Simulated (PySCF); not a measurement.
Constitutional and geometric isomers with formula C2H5B. Isolated molecules, 0 K electronic values unless said otherwise. One relaxed conformer stands for each flexible species; it need not be the lowest. Strings in code marks are SMILES.

Level of theory: PySCF with PBE-D3(BJ)/def2-TZVP // B3LYP-D3(BJ)/def2-TZVP. 

```tsv
species	LUMO (eV)	HOMO–LUMO gap (eV)	dipole moment (D)
`[H]/B=C/C`	-2.37	2.83	0.11
`C=BC`	-1.68	3.40	(withheld)
`BC=C`	-3.10	(withheld)	–
`B1CC1`	-2.31	3.83	0.32
```

Q: What belongs in the gaps?

A: 
- `C=BC`, dipole moment (D): 1.67
- `BC=C`, HOMO–LUMO gap (eV): 4.37
